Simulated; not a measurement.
We look at the energy of configuration A over configuration B. The value is E(A) − E(B).

Cell A: a slab of TaN (rock salt, Fm-3m) cut along (111), 37 atoms, hexagonal cell of 9.37 Å (76.0 Å²), symmetry P3m1 within 0.02 Å, 5.2 Å thick under 16 Å of vacuum, in-plane vectors held at the crystal's; planes from bottom to top: Ta9 | N9 | Ta9 | N9 | Ag, its two faces unlike (dipole correction applied); added, foreign or displaced atoms, above the top plane: Ag bound to 3 N at 2.40 Å; partly filled levels (a metallic host or states in the gap) with PBE; spin state with PBE: no moments, k-point mesh 3×3×1.
```
CELL_PARAMETERS angstrom
      9.37038     0.00000     0.00000
     -4.68519     8.11498     0.00000
      0.00000     0.00000    21.31890
ATOMIC_POSITIONS crystal
  Ta 0.11206 0.22270 0.37839
  N  0.00324 0.99676 0.43752
  Ta 0.22163 0.11044 0.50518
  N  0.11144 0.22239 0.54456
  Ta 0.10996 0.55325 0.37891
  N  0.00324 0.33980 0.43752
  Ta 0.22162 0.44451 0.50518
  N  0.11129 0.55592 0.54459
  Ta 0.10995 0.89003 0.37892
  N  0.99281 0.66306 0.43759
  Ta 0.22222 0.77777 0.49151
  N  0.11129 0.88871 0.54459
  Ta 0.44301 0.21935 0.37788
  N  0.33693 0.00718 0.43759
  Ta 0.55548 0.11044 0.50518
  N  0.44571 0.22475 0.54554
  Ta 0.44301 0.55699 0.37788
  N  0.32457 0.32895 0.43605
  Ta 0.55555 0.44444 0.48515
  N  0.44570 0.55430 0.54554
  Ta 0.44675 0.89003 0.37892
  N  0.33692 0.66306 0.43759
  Ta 0.55548 0.77838 0.50518
  N  0.44408 0.88871 0.54459
  Ta 0.77730 0.22270 0.37839
  N  0.66019 0.99676 0.43752
  Ta 0.88889 0.11111 0.49174
  N  0.77761 0.22239 0.54456
  Ta 0.78064 0.55699 0.37788
  N  0.67105 0.32895 0.43605
  Ta 0.88956 0.44451 0.50518
  N  0.77527 0.55430 0.54554
  Ta 0.77730 0.88793 0.37839
  N  0.67105 0.67543 0.43605
  Ta 0.88956 0.77838 0.50518
  N  0.77761 0.88855 0.54456
  Ag 0.55561 0.44455 0.62123
```

Cell B: a slab of TaN (rock salt, Fm-3m) cut along (111), 37 atoms, hexagonal cell of 9.37 Å (76.0 Å²), symmetry P3m1 within 0.02 Å, 5.2 Å thick under 16 Å of vacuum, in-plane vectors held at the crystal's; planes from bottom to top: Ta9 | N9 | Ta9 | N9 | Ag, its two faces unlike (dipole correction applied); added, foreign or displaced atoms, above the top plane: Ag bound to 3 N at 2.42 Å; partly filled levels (a metallic host or states in the gap) with PBE; spin state with PBE: no moments, k-point mesh 3×3×1.
```xyz
37
Lattice="9.3704 0.0000 0.0000 -4.6852 8.1150 0.0000 0.0000 0.0000 21.0096" Properties=species:S:1:pos:R:3 pbc="T T T"
Ta     0.0034     1.8053     8.0513
N     -0.0359    -0.0175     9.3170
Ta     1.5617     0.8844    10.5406
N      0.0099     1.8090    11.5972
Ta    -1.5530     4.5033     8.0590
N     -1.5948     2.6827     9.3170
Ta    -0.0149     3.6153    10.5406
N     -1.5578     4.5060    11.5941
Ta    -3.1235     7.2234     8.0590
N     -3.1235     5.4100     9.3262
Ta    -1.5670     6.3086    10.7052
N     -3.1235     7.2179    11.5941
Ta     3.1201     1.8053     8.0513
N      3.1593    -0.0175     9.3170
Ta     4.6750     0.9076    10.7034
N      3.1136     1.8090    11.5972
Ta     1.5617     4.5044     8.0513
N      1.5617     2.7050     9.2734
Ta     3.1384     3.6153    10.5406
N      1.5617     4.4969    11.5972
Ta    -0.0024     7.2119     8.0698
N      0.0028     5.4498     9.3170
Ta     1.5617     6.2999    10.7034
N     -0.0008     7.2129    11.6156
Ta     6.2469     1.8061     8.0698
N      6.2469     0.0000     9.3384
Ta     7.8189     0.9076    10.7034
N      6.2469     1.8043    11.6156
Ta     4.6765     4.5033     8.0590
N      4.7183     2.6827     9.3170
Ta     6.2469     3.6127    10.7052
N      4.6812     4.5060    11.5941
Ta     3.1259     7.2119     8.0698
N      3.1207     5.4498     9.3170
Ta     4.6904     6.3086    10.7052
N      3.1243     7.2128    11.6156
Ag     1.5617     2.7050    13.2187
```

Computed with an electronic-structure code (plane waves, PAW), the program's default PAW set, cutoff 420 eV, 500 eV for r2SCAN. The structures are at rest with PBE, within the held lattices; other levels are single points on them. Neutral cells; Fermi-Dirac smearing of at most 0.05 eV in the solids, energies taken to zero width. The lattices are those relaxed with PBE, so at other levels the solids can be strained, which adds to the spread. Larger cells are relaxed from a start prepared with the learned potential CHGNet, on a coarser mesh till forces fall under 0.03 eV/Å, which some starts already meet. A dispersion term (D3(BJ), or D4 for r2SCAN) was computed beside these levels and is taken off wherever the name lacks it. The PAW files were made for PBE and serve at the other functionals too. Space groups of crystals are read within 0.01 Å. No zero-point or thermal terms. Cells are local rest points, mostly with their start's symmetry. The runs are scalar-relativistic, without spin-orbit coupling. No correction for cell size. Cell A has symmetry P3m1 within 0.02 Å and got no random move, so less symmetric positions, which may lie lower, weren't tried. Cell B has symmetry P3m1 within 0.02 Å and got no random move, so less symmetric positions, which may lie lower, weren't tried.

### Question
Predict the value from PBE.

### Answer
-0.13 eV for A less B, so A lies lower.

### Question
What do the other levels give, and how wide is the spread?

### Answer
```json
[
 {"Method": "r2SCAN", "value (eV)": "-0.24", "less PBE": "-0.11"}
]
```

The levels shown span 0.11 eV, from r2SCAN (-0.24) to PBE (-0.13).

The program is a first-principles code.
